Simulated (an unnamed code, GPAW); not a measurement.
# Screening of a field by 2H-VOSe under W2COS MXene, AA', part 3 of 4

Wanted: the out-of-plane polarisability of 2H-VOSe under W2COS MXene, AA'.

GPAW 26.7.0 and the unnamed code; unnamed-code plane waves; layer without images along its normal, relaxation of atoms and in-plane cell, with D3(BJ) dispersion (the session's first sound run).

So far, dipole along the normal (e·Å): step 3 (plane waves, PBE) -0.0397; step 4 (field on) -0.150.

## Step 5: In a field

Level of this step: GPAW, PAW setups; slab in vacuum (GPAW).

run.py

```python
import json
import numpy as np
from ase import Atoms
from gpaw import GPAW, PW
from gpaw.external import ConstantElectricField

slab = Atoms(
    ['Se', 'V', 'O', 'S', 'W', 'C', 'W', 'O'],
    positions=[
        [0.00000, 1.79319, 8.00000],
        [0.00000, -0.00000, 9.75733],
        [0.00000, 1.79319, 10.64849],
        [0.00000, -0.00000, 13.32062],
        [1.55295, 0.89660, 14.98999],
        [0.00000, 1.79319, 16.12883],
        [0.00000, -0.00000, 17.21885],
        [1.55295, 0.89660, 18.35811]],
    cell=[[3.1059, 0.0, 0.0], [-1.55295, 2.68979, -0.0], [0.0, 0.0, 26.3581]],
    pbc=[True, True, False],
    magmoms=[0.0, 1.0, 0.0, 0.0, 0.0, 0.0, 0.0, 0.0])

slab.calc = GPAW(mode=PW(500), xc='PBE', kpts={'size': (12, 12, 1), 'gamma': True},
                 occupations={'name': 'fermi-dirac', 'width': 0.05}, nbands='160%',
                 convergence={'density': 1e-05}, maxiter=200,
                 poissonsolver={'dipolelayer': 'xy'},
                 external=ConstantElectricField(-0.1, [0, 0, 1]),
                 symmetry={'tolerance': 1e-3}, txt='slab.txt')
result = {}
energy = slab.get_potential_energy()
fermi = slab.calc.get_fermi_level()
v = slab.calc.get_electrostatic_potential().mean((0, 1)) - fermi
n = slab.calc.get_pseudo_density().mean((0, 1))
L = slab.cell[2, 2]
z = np.arange(len(v)) * L / len(v)
low, high = slab.positions[:, 2].min(), slab.positions[:, 2].max()
below, above = np.interp([low - 5.8, high + 5.8], z, v)
slopes = [np.interp(x, z, np.gradient(v, z)) for x in (low - 5.8, high + 5.8)]
eps = np.array([[slab.calc.get_eigenvalues(k, s) for k in range(len(slab.calc.get_ibz_k_points()))]
                for s in range(slab.calc.get_number_of_spins())]) - fermi
top, bottom = eps[eps < 0].max(), eps[eps > 0].min()
dipole = slab.get_dipole_moment()[2]
print(f'energy {energy:.4f} eV, Fermi level {fermi:.4f} eV, dipole {dipole:.5f} e A')
print(f'potential 5.8 A off the faces, from the Fermi level: lower {below:.4f} eV, upper {above:.4f} eV')
print(f'slope of the potential there: lower {slopes[0]:.5f}, upper {slopes[1]:.5f} eV/A')
print(f'nearest levels on the mesh: {top:.4f} and {bottom:.4f} eV')
print('magnetic moment', round(slab.get_magnetic_moment(), 3))
result.update(energy=energy, fermi=fermi, dipole=dipole, below=below, above=above, slopes=slopes, edges=[top, bottom],
              z=z.tolist(), v=v.tolist(), n=n.tolist(), positions=slab.positions.tolist(),
              forces=slab.get_forces(apply_constraint=False).tolist(), moments=slab.get_magnetic_moments().tolist())
json.dump(result, open('result.json', 'w'))
```

The run is started by

```
OMP_NUM_THREADS=1 OPENBLAS_NUM_THREADS=1 python run.py
```

The program printed:

```text
energy -64.5901 eV, Fermi level 2.1243 eV, dipole -0.09479 e A
potential 5.8 A off the faces, from the Fermi level: lower 4.2522 eV, upper 6.3061 eV
slope of the potential there: lower -0.00065, upper 0.00022 eV/A
nearest levels on the mesh: -0.0077 and 0.0052 eV
magnetic moment 0.626
```

Numbers from this step:

| Property | Result |
| --- | --- |
| dipole along the normal | -0.09479 e·Å |
| levels nearest the Fermi level on the mesh | -0.007730, 0.005235 eV from the Fermi level |
| site moments | -0.03956, 0.5474, 0.02678, -2.24e-4, 8.92e-4, -2.70e-4, 4.23e-4, -3.46e-4 μB |
| sum of the site moments | 0.5351 μB |
| potential below the slab, the applied field's own ramp left out | 4.252 eV from the Fermi level |
| potential above the slab, the applied field's own ramp left out | 6.306 eV from the Fermi level |

The electrostatic potential energy of an electron (without an applied field's), less the Fermi level, planar mean by z:

```
z (Å)  electrostatic potential energy of an electron (without an applied field's), less the Fermi level, planar mean (eV)
  0.0                                                                                                                5.28
  0.5                                                                                                                4.25
  1.0                                                                                                                4.25
  1.5                                                                                                                4.25
  2.0                                                                                                                4.25
  2.5                                                                                                                4.25
  3.0                                                                                                                4.25
  3.5                                                                                                                4.25
  4.0                                                                                                                4.25
  4.5                                                                                                                4.25
  5.0                                                                                                                4.24
  5.5                                                                                                                4.22
  6.0                                                                                                                4.10
  6.5                                                                                                                3.56
  7.0                                                                                                                1.12
  7.5                                                                                                               -8.65
  8.0                                                                                                               -24.6
  8.5                                                                                                               -9.72
  9.0                                                                                                               -4.82
  9.5                                                                                                               -13.6
 10.0                                                                                                               -14.4
 10.5                                                                                                               -12.2
 11.0                                                                                                               -2.25
 11.5                                                                                                                3.94
 12.0                                                                                                                4.08
 12.5                                                                                                               0.901
 13.0                                                                                                               -11.6
 13.5                                                                                                               -17.5
 14.0                                                                                                               -6.35
 14.5                                                                                                               -14.5
 15.0                                                                                                               -26.1
 15.5                                                                                                               -15.4
 16.0                                                                                                               -14.2
 16.5                                                                                                               -13.1
 17.0                                                                                                               -23.5
 17.5                                                                                                               -21.3
 18.0                                                                                                               -9.94
 18.5                                                                                                               -7.72
 19.0                                                                                                                3.78
 19.5                                                                                                                5.91
 20.0                                                                                                                6.24
 20.5                                                                                                                6.29
 21.0                                                                                                                6.30
 21.5                                                                                                                6.30
 22.0                                                                                                                6.31
 22.5                                                                                                                6.31
 23.0                                                                                                                6.31
 23.5                                                                                                                6.31
 24.0                                                                                                                6.31
 24.5                                                                                                                6.31
 25.0                                                                                                                6.31
 25.5                                                                                                                6.31
 26.0                                                                                                                6.19
```

Force by atom:

```
atom  x (eV/Å)  y (eV/Å)  z (eV/Å)   size
 Se1     0.000     0.000    -0.197  0.197
  V2     0.000     0.000    -0.180  0.180
  O3     0.000     0.000     0.196  0.196
  S4     0.000     0.000    -0.043  0.043
  W5     0.000     0.000     0.013  0.013
  C6     0.000     0.000     0.035  0.035
  W7     0.000     0.000     0.105  0.105
  O8     0.000     0.000     0.117  0.117
```

The dipole is now -0.0948 e Å, against -0.040 in the run without a field.

## Step 6: Field on

run.py, as its differences from that of step 5:

```diff
@@ -25,3 +25,3 @@
                  poissonsolver={'dipolelayer': 'xy'},
-                 external=ConstantElectricField(-0.1, [0, 0, 1]),
+                 external=ConstantElectricField(-0.05, [0, 0, 1]),
                  symmetry={'tolerance': 1e-3}, txt='slab.txt')
```

The program printed:

```text
energy -64.5860 eV, Fermi level 2.1136 eV, dipole -0.06714 e A
potential 5.8 A off the faces, from the Fermi level: lower 4.5698 eV, upper 6.0248 eV
slope of the potential there: lower -0.00065, upper 0.00022 eV/A
nearest levels on the mesh: -0.0092 and 0.0086 eV
magnetic moment 0.623
```

## Step 7: In a field

run.py, as its differences from that of step 6:

```diff
@@ -25,3 +25,3 @@
                  poissonsolver={'dipolelayer': 'xy'},
-                 external=ConstantElectricField(-0.05, [0, 0, 1]),
+                 external=ConstantElectricField(0.05, [0, 0, 1]),
                  symmetry={'tolerance': 1e-3}, txt='slab.txt')
```

The program printed:

```text
energy -64.5821 eV, Fermi level 2.0921 eV, dipole -0.01173 e A
potential 5.8 A off the faces, from the Fermi level: lower 5.2071 eV, upper 5.4620 eV
slope of the potential there: lower -0.00066, upper 0.00022 eV/A
nearest levels on the mesh: -0.0117 and 0.0142 eV
magnetic moment 0.618
```

## Step 8: Field on

run.py, as its differences from that of step 7:

```diff
@@ -25,3 +25,3 @@
                  poissonsolver={'dipolelayer': 'xy'},
-                 external=ConstantElectricField(0.05, [0, 0, 1]),
+                 external=ConstantElectricField(0.1, [0, 0, 1]),
                  symmetry={'tolerance': 1e-3}, txt='slab.txt')
```

The program printed:

```text
energy -64.5822 eV, Fermi level 2.0807 eV, dipole 0.01589 e A
potential 5.8 A off the faces, from the Fermi level: lower 5.5255 eV, upper 5.1820 eV
slope of the potential there: lower -0.00066, upper 0.00022 eV/A
nearest levels on the mesh: -0.0133 and 0.0162 eV
magnetic moment 0.615
```

The dipole is now 0.0159 e Å, against -0.040 in the run without a field.

## Step 9: Field on

run.py, as its differences from that of step 8:

```diff
@@ -25,3 +25,3 @@
                  poissonsolver={'dipolelayer': 'xy'},
-                 external=ConstantElectricField(0.1, [0, 0, 1]),
+                 external=ConstantElectricField(0.2, [0, 0, 1]),
                  symmetry={'tolerance': 1e-3}, txt='slab.txt')
```

The program printed:

```text
energy -64.5865 eV, Fermi level 2.0580 eV, dipole 0.07123 e A
potential 5.8 A off the faces, from the Fermi level: lower 6.1637 eV, upper 4.6216 eV
slope of the potential there: lower -0.00067, upper 0.00021 eV/A
nearest levels on the mesh: -0.0160 and 0.0144 eV
magnetic moment 0.61
```

The electrostatic potential energy of an electron (without an applied field's), less the Fermi level, planar mean oscillates, so the rows of the table below give means over windows of 1 Å about each position, cut where the curve ends. Its maxima inside the range that stand out by 2 % of the span (Å: eV): 0.6: 6.16, 8.8: -3.08, 10.3: -10.3, 11.8: 4.80, 14.0: -6.46, 15.7: -12.8, 16.5: -13.9, 18.0: -11.3. Its minima: 8.0: -23.0, 9.8: -15.4, 10.5: -11.8, 13.4: -20.4, 15.0: -26.7, 16.1: -16.0, 17.2: -27.5, 18.3: -12.9.

Electrostatic potential energy of an electron (without an applied field's), less the Fermi level, planar mean against z; means over each step:

z (Å), electrostatic potential energy of an electron (without an applied field's), less the Fermi level, planar mean (eV) and a bar from the least value:
```
        0        5.9 ##############################
        1        6.2 ##############################
        2        6.2 ##############################
        3        6.2 ##############################
        4        6.2 ##############################
        5        6.1 ##############################
        6        5.9 ##############################
        7        1.7 #########################
        8      -16.4 ######
        9       -6.0 #################
       10      -12.8 ##########
       11       -2.9 ####################
       12        3.9 ############################
       13      -10.9 ############
       14      -10.0 #############
       15      -22.2 
       16      -14.5 ########
       17      -22.2 
       18      -13.8 #########
       19        0.5 ########################
       20        4.5 ############################
       21        4.6 ############################
       22        4.6 ############################
       23        4.6 ############################
       24        4.6 ############################
       25        4.6 ############################
       26        4.7 ############################
```

The dipole is now 0.0712 e Å, against -0.040 in the run without a field.

## Step 10: In a field

run.py, as its differences from that of step 9:

```diff
@@ -25,3 +25,3 @@
                  poissonsolver={'dipolelayer': 'xy'},
-                 external=ConstantElectricField(0.2, [0, 0, 1]),
+                 external=ConstantElectricField(0.3, [0, 0, 1]),
                  symmetry={'tolerance': 1e-3}, txt='slab.txt')
```

The program printed:

```text
energy -64.5963 eV, Fermi level 2.0343 eV, dipole 0.12661 e A
potential 5.8 A off the faces, from the Fermi level: lower 6.8038 eV, upper 4.0624 eV
slope of the potential there: lower -0.00067, upper 0.00021 eV/A
nearest levels on the mesh: -0.0188 and 0.0127 eV
magnetic moment 0.605
```

(Continued in part 4 of 4.)

[Logs are printed without paths, hosts, clocks, repeated set-up lines and the standing remarks that a program may print on its own settings, such as how far it seeks lower states.]

[Hosts, paths, dates, database ids (printed as entryN), source tags and the programs' standing remarks are cut or masked in the printed files.]
